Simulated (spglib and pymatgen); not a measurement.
Space group Pnma (No. 62); a = 7.3917 Å, b = 3.9380 Å, c = 15.2939 Å, α = β = γ = 90.00°

```csv
atom,site,symmetry,x,y,z
Gd,4c,.m.,0.1391,0.2500,0.2050
Gd,4c,.m.,0.2335,0.7500,0.4573
S,4c,.m.,0.1239,0.7500,0.0677
S,4c,.m.,0.1522,0.2500,0.7814
S,4c,.m.,0.0100,0.2500,0.3922
```

Task: What layers does a cut along (010) meet, and what is the surface unit cell?

Result: Surface mesh 7.392 Å × 15.294 Å, angle 90.0°, area 113.05 Å². The stacking repeats (up to a lateral shift) every 3.938 Å. Layers (atoms within 0.1 Å grouped), per mesh:

```tsv
layer	height (Å)	atoms	formal charge	gap to next (Å)
1	0.00	Gd4 S6	0	1.97
2	1.97	Gd4 S6	0	1.97
```

With formal charges Gd +3, S -2: every layer is neutral, Tasker type I (non-polar).

Coordinates from mp-669509 of the Materials Project (computed, not measured). Analysis: spglib and pymatgen, 0.01 Å.
